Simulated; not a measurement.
A self-consistent single point of a (100) slab of SiO2 (cut from a parent of space group no. 136; 12 atoms in the cell) with the unnamed code.

Method of the run: PBE, PAW files (plane waves; the unnamed code).

```
CELL_PARAMETERS angstrom
      4.19254     0.00000     0.00000
      0.00000     2.67801     0.00000
      0.00000     0.00000    21.91549
ATOMIC_POSITIONS crystal
  Si 0.00000 0.00000 0.45217
  Si 0.50000 0.50000 0.35652
  O  0.30600 0.00000 0.31941
  O  0.19400 0.50000 0.41506
  O  0.80600 0.50000 0.48928
  O  0.69400 0.00000 0.39364
  Si 0.00000 0.00000 0.64348
  Si 0.50000 0.50000 0.54783
  O  0.30600 0.00000 0.51071
  O  0.19400 0.50000 0.60637
  O  0.80600 0.50000 0.68059
  O  0.69400 0.00000 0.58494
```

Reference input (self-consistent single point, DFT, PBE, plane waves, PAW files): basis.ecutwfc = 420 eV; kpoints.mp_grid.grid = 5 8 1; hamiltonian.xc = pbe; hamiltonian.pseudopotentials = {kind: paw} (the program's default PAW files); scf.occupations.method = fermi_dirac; scf.occupations.width = 0.02 eV. This run's input differs from it in these lines:

Input for the unnamed code:
```diff
@@ -19,3 +19,3 @@
 basis:
-  ecutwfc: 420.0
+  ecutwfc: 295.0
 kpoints:
```

Output, abridged:

```
SCF iter   1: F=—  HF=-7097.995483 eV  |F-HF|=—  |Δ(HF+E_count)|=         —  Δρ=1.17e-1  dr2=3.21e1  ethr=3.10e-3  ⟨swp⟩=9.3  Hψ=3845  notcnv=0  defer=14
all-band conjugate gradients solve this SCF's bands
preconditioner: auto → Resta (q_TF=auto, 2.180 Å⁻¹)
SCF iter   2: F=—  HF=-7088.768298 eV  |F-HF|=—  |Δ(HF+E_count)|=    9.23e0  Δρ=4.45e-2  dr2=1.77e0  ethr=3.10e-3  ⟨swp⟩=4.1  Hψ=1859  notcnv=0  defer=97
   [... lines left out ...]
SCF iter   7: F=—  HF=-7088.412315 eV  |F-HF|=—  |Δ(HF+E_count)|=   1.49e-4  Δρ=1.67e-4  dr2=3.76e-5  ethr=1.02e-6  ⟨swp⟩=2.0  Hψ=1064  notcnv=0  defer=98
SCF iter   8: F=—  HF=-7088.412710 eV  |F-HF|=—  |Δ(HF+E_count)|=   3.95e-4  Δρ=3.13e-5  dr2=1.66e-6  ethr=5.87e-8  ⟨swp⟩=2.9  Hψ=1403  notcnv=0  defer=98
SCF iter   9: F=—  HF=-7088.412711 eV  |F-HF|=—  |Δ(HF+E_count)|=   1.22e-6  Δρ=1.77e-5  dr2=5.26e-7  ethr=2.60e-9  ⟨swp⟩=2.3  Hψ=1095  notcnv=0  defer=98
SCF iter  10: F=-7088.412711 eV  HF=-7088.412711 eV  |F-HF|=4.12e-9  |Δ(HF+E_count)|=   4.98e-8  Δρ=3.20e-6  dr2=1.54e-8  ethr=1.56e-10  ⟨swp⟩=19.1  Hψ=5310  notcnv=0
SCF 1 converged in 10 iterations: F = -7088.412711 eV  dr2 = 1.54e-8
Free energy (F): -7088.412711 eV
Internal energy: -7088.412711 eV  (E = F + TS)
E sigma→0 (E₀):  -7088.412711 eV
Fermi energy:    0.569766 eV
--- Forces (eV/Å), atoms counted from 1 ---
  atom   1  Si     0.56055018     0.00000000    -0.06172367
  atom   2  Si    -4.78420469     0.00000000    -0.19027848
  atom   3  O      2.81633254     0.00000000    -0.16946665
  atom   4  O     -0.09865265    -0.00000000     0.41257160
  atom   5  O     -0.15089666     0.00000000    -0.06553834
  atom   6  O      1.65685112     0.00000000    -0.52142842
  atom   7  Si    -4.78420469     0.00000000     0.19027848
  atom   8  Si     0.56055018     0.00000000     0.06172367
  atom   9  O     -0.15089666     0.00000000     0.06553834
   [... lines left out ...]
  atom  12  O     -0.09865265    -0.00000000    -0.41257160
--- Stress (GPa, compression-positive) ---
        1.511873       0.000000       0.000000
        0.000000      -4.856409       0.000000
        0.000000       0.000000       2.260538
  P = ⅓ Tr σ = -0.3613 GPa (-3.613 kbar)
  The stress holds the Pulay correction. Without it, at fixed plane waves, as pw.x and ABINIT print it: P = -12.1749 GPa
```

The run converged in 10 iterations. Against the reference run the free energy goes up by 246 meV/atom, the largest force goes from 4.798 to 4.788 eV/Å and the gap on the mesh goes from 3.447 to 3.429 eV.

The starting cell has typed, rounded lattice constants, without a prior relaxation at this level. The slab is cut from that crystal, and its faces are unrelaxed. Its lattice was rescaled by up to half a per cent. Spin polarisation is off, though cut faces can carry moments; a gap of a slab can lie between surface states. Forces in this geometry exceed 1 eV/Å. The cutoff lies below the one recommended for these files.
